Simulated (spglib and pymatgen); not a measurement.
Space group Fm-3m (No. 225); a = b = c = 7.1934 Å, α = β = γ = 90.00°

| atom | site | symmetry | x | y | z |
|---|---|---|---|---|---|
| Ca | 8c | -43m | 0.2500 | 0.2500 | 0.2500 |
| H | 24e | 4m.m | 0.0000 | 0.0000 | 0.2371 |
| Ru | 4a | m-3m | 0.0000 | 0.0000 | 0.0000 |

Question: Expand the sites to the full conventional cell.

Answer: 36 atoms, in fractional coordinates:

| atom | x | y | z |
|---|---|---|---|
| Ca | 0.2500 | 0.2500 | 0.2500 |
| Ca | 0.2500 | 0.2500 | 0.7500 |
| Ca | 0.2500 | 0.7500 | 0.2500 |
| Ca | 0.2500 | 0.7500 | 0.7500 |
| Ca | 0.7500 | 0.2500 | 0.2500 |
| Ca | 0.7500 | 0.2500 | 0.7500 |
| Ca | 0.7500 | 0.7500 | 0.2500 |
| Ca | 0.7500 | 0.7500 | 0.7500 |
| H | 0.0000 | 0.0000 | 0.2371 |
| H | 0.0000 | 0.0000 | 0.7629 |
| H | 0.0000 | 0.2371 | 0.0000 |
| H | 0.0000 | 0.2629 | 0.5000 |
| H | 0.0000 | 0.5000 | 0.2629 |
| H | 0.0000 | 0.5000 | 0.7371 |
| H | 0.0000 | 0.7371 | 0.5000 |
| H | 0.0000 | 0.7629 | 0.0000 |
| H | 0.2371 | 0.0000 | 0.0000 |
| H | 0.2371 | 0.5000 | 0.5000 |
| H | 0.2629 | 0.0000 | 0.5000 |
| H | 0.2629 | 0.5000 | 0.0000 |
| H | 0.5000 | 0.0000 | 0.2629 |
| H | 0.5000 | 0.0000 | 0.7371 |
| H | 0.5000 | 0.2371 | 0.5000 |
| H | 0.5000 | 0.2629 | 0.0000 |
| H | 0.5000 | 0.5000 | 0.2371 |
| H | 0.5000 | 0.5000 | 0.7629 |
| H | 0.5000 | 0.7371 | 0.0000 |
| H | 0.5000 | 0.7629 | 0.5000 |
| H | 0.7371 | 0.0000 | 0.5000 |
| H | 0.7371 | 0.5000 | 0.0000 |
| H | 0.7629 | 0.0000 | 0.0000 |
| H | 0.7629 | 0.5000 | 0.5000 |
| Ru | 0.0000 | 0.0000 | 0.0000 |
| Ru | 0.0000 | 0.5000 | 0.5000 |
| Ru | 0.5000 | 0.0000 | 0.5000 |
| Ru | 0.5000 | 0.5000 | 0.0000 |

The structure is the DFT-relaxed one (GGA, GGA+U or r2SCAN) of Materials Project entry mp-1079896. Worked out with spglib and pymatgen to 0.01 Å.
